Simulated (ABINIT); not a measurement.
Worked example: self-consistent single point of KBr (Fm-3m, 2 atoms in the cell) in ABINIT

Method of the run: PBE, norm-conserving pseudopotentials (PseudoDojo nc-sr-05 PBE standard) (plane waves; ABINIT).

Input:

```
# KBr, PseudoDojo nc-sr-05 PBE standard
pp_dirpath "./"
pseudos "K.upf, Br.upf"
acell 8.7750759790 8.7750759790 8.7750759790
rprim
        -0.0000000000    0.7071067812    0.7071067812
         0.7071067812    0.0000000000    0.7071067812
         0.7071067812    0.7071067812    0.0000000000
natom 2
ntypat 2
znucl 19 35
typat 1 2
xcart
         0.0000000000    0.0000000000    0.0000000000
         3.2835000000    3.2835000000    3.2835000000
      Angstrom
ecut 37
occopt 3
tsmear 0.00036749
nband 13
kptopt 1
ngkpt 4 4 4
nshiftk 1
shiftk 0 0 0
nstep 60
tolvrs 1.0e-12
prtwf 0
prtden 0
prtvol 1
enunit 2
```

Output, abridged:

```
 Symmetries : space group Fm -3 m (#225); Bravais cF (face-center cubic)

 -outvars: echo values of preprocessed input variables --------
            acell      8.7750759790E+00  8.7750759790E+00  8.7750759790E+00 Bohr
             ecut      3.70000000E+01 Hartree
           enunit           2
              ixc     -101130
         kptrlatt        4    0    0      0    4    0      0    0    4
          kptrlen      3.51003039E+01
            natom           2
            nband          13
            ngfft          50      50      50
             nkpt           8
            nstep          60
             nsym          48
           ntypat           2
           occopt           3
            rprim     -0.0000000000E+00  7.0710678120E-01  7.0710678120E-01
                       7.0710678120E-01  0.0000000000E+00  7.0710678120E-01
                       7.0710678120E-01  7.0710678120E-01  0.0000000000E+00
          spgroup         225
           tolvrs      1.00000000E-12
           tsmear      3.67490000E-04 Hartree
            typat      1  2
             xred      0.0000000000E+00  0.0000000000E+00  0.0000000000E+00
                       5.0000000000E-01  5.0000000000E-01  5.0000000000E-01
            znucl       19.00000   35.00000

== DATASET  1 ==================================================================

 Real(R)+Recip(G) space primitive vectors, cartesian coordinates (Bohr,Bohr^-1):
 R(1)=  0.0000000  6.2049157  6.2049157  G(1)= -0.0805813  0.0805813  0.0805813
 R(2)=  6.2049157  0.0000000  6.2049157  G(2)=  0.0805813 -0.0805813  0.0805813
 R(3)=  6.2049157  6.2049157  0.0000000  G(3)=  0.0805813  0.0805813 -0.0805813
 Unit cell volume ucvol=  4.7779066E+02 bohr^3
 Angles (23,13,12)=  6.00000000E+01  6.00000000E+01  6.00000000E+01 degrees

 getcut: wavevector=  0.0000  0.0000  0.0000  ngfft=  50  50  50
         ecut(hartree)=     37.000   => boxcut(ratio)=   2.08174

12 -101130 2 -1 2222                          pspcod,pspxc,lmax,lloc,mmax
     nproj     2     2     2

12 -101130 2 -1 1098                          pspcod,pspxc,lmax,lloc,mmax
     nproj     2     2     2

   3.21158732E+02                                ecore*ucvol(ha*bohr**3)

_setup2: Arith. and geom. avg. npw (full set) are    5130.109    5130.066

--- !BeginCycle
solver: {iscf: 7, nstep: 60, nline: 4, wfoptalg: 0, }
tolerances: {tolvrs: 1.00E-12, }
...

     iter   Etot(hartree)      deltaE(h)  residm     vres2
 ETOT  1  -45.895007300991    -4.590E+01 2.639E-02 1.329E+02
 ETOT  2  -45.917434628411    -2.243E-02 1.250E-02 6.794E+00
 ETOT  3  -45.917880415494    -4.458E-04 9.228E-03 7.702E-01
 ETOT  4  -45.917891394713    -1.098E-05 1.287E-03 7.219E-02
 ETOT  5  -45.917892531558    -1.137E-06 1.807E-03 2.866E-04
 ETOT  6  -45.917892547057    -1.550E-08 2.079E-04 1.777E-05
 ETOT  7  -45.917892548071    -1.015E-09 1.478E-04 7.183E-07
 ETOT  8  -45.917892548100    -2.864E-11 8.710E-05 5.234E-08
 ETOT  9  -45.917892548105    -4.889E-12 1.582E-04 7.886E-10
 ETOT 10  -45.917892548102     3.006E-12 1.797E-04 1.353E-11
 ETOT 11  -45.917892548102    -1.634E-13 3.061E-04 1.653E-13

 At SCF step   11       vres2   =  1.65E-13 < tolvrs=  1.00E-12 =>converged.

 Cartesian components of stress tensor (hartree/bohr^3)
  sigma(1 1)= -3.28738603E-05  sigma(3 2)=  0.00000000E+00
  sigma(2 2)= -3.28738603E-05  sigma(3 1)=  0.00000000E+00
  sigma(3 3)= -3.28738603E-05  sigma(2 1)=  0.00000000E+00

 ----iterations are completed or convergence reached----

 reduced coordinates (array xred) for    2 atoms
       0.000000000000      0.000000000000      0.000000000000
       0.500000000000      0.500000000000      0.500000000000
 cartesian forces (eV/Angstrom) at end:
    1     -0.00000000000000    -0.00000000000000    -0.00000000000000
    2     -0.00000000000000    -0.00000000000000    -0.00000000000000
 frms,max,avg= 0.0000000E+00 0.0000000E+00   0.000E+00  0.000E+00  0.000E+00 e/A
 length scales=  8.775075979000  8.775075979000  8.775075979000 bohr
              =  4.643570211732  4.643570211732  4.643570211732 angstroms
 Fermi (or HOMO) energy (hartree) =   0.04982   Average Vxc (hartree)=  -0.27758
 Eigenvalues (hartree) for nkpt=   8  k points:
 kpt#   1, nband= 13, wtk=  0.01563, kpt=  0.0000  0.0000  0.0000 (reduced coord)
  -1.01685   -0.44964   -0.40969   -0.40969   -0.40969    0.00285    0.00285    0.00285
   0.16736    0.28253    0.28253    0.28253    0.31296
      occupation numbers for kpt#   1
   2.00000    2.00000    2.00000    2.00000    2.00000    2.00000    2.00000    2.00000
   0.00000    0.00000    0.00000    0.00000    0.00000
 prteigrs : prtvol=0 or 1, do not print more k-points.

 Fermi (or HOMO) energy (eV) =   1.35555   Average Vxc (eV)=  -7.55332
 Eigenvalues (   eV  ) for nkpt=   8  k points:
 kpt#   1, nband= 13, wtk=  0.01563, kpt=  0.0000  0.0000  0.0000 (reduced coord)
 -27.66997  -12.23526  -11.14813  -11.14813  -11.14813    0.07768    0.07768    0.07768
   4.55414    7.68807    7.68807    7.68808    8.51618
 prteigrs : prtvol=0 or 1, do not print more k-points.

--- !EnergyTerms
comment             : Components of total free energy in Hartree
kinetic             :  1.47181824904432E+01
hartree             :  9.56040825138710E+00
xc                  : -1.16308751691193E+01
Ewald energy        : -2.95466709380505E+01
psp_core            :  6.72174565993656E-01
local_psp           : -3.60844857954728E+01
non_local_psp       :  6.39337404671669E+00
internal            : -4.59178925481020E+01
'-kT*entropy'       :  2.50876363294884E-16
total_energy        : -4.59178925481020E+01
total_energy_eV     : -1.24948940016864E+03
band_energy         : -5.48565018112561E+00
...

-Cartesian components of stress tensor (GPa)         [Pressure=  9.6718E-01 GPa]
- sigma(1 1)= -9.67182198E-01  sigma(3 2)=  0.00000000E+00
- sigma(2 2)= -9.67182198E-01  sigma(3 1)=  0.00000000E+00
- sigma(3 3)= -9.67182198E-01  sigma(2 1)=  0.00000000E+00

 Calculation completed.
```

The run converged in 11 iterations.

The starting cell has typed, rounded lattice constants, without a prior relaxation at this level. Its lattice was rescaled by up to half a per cent.
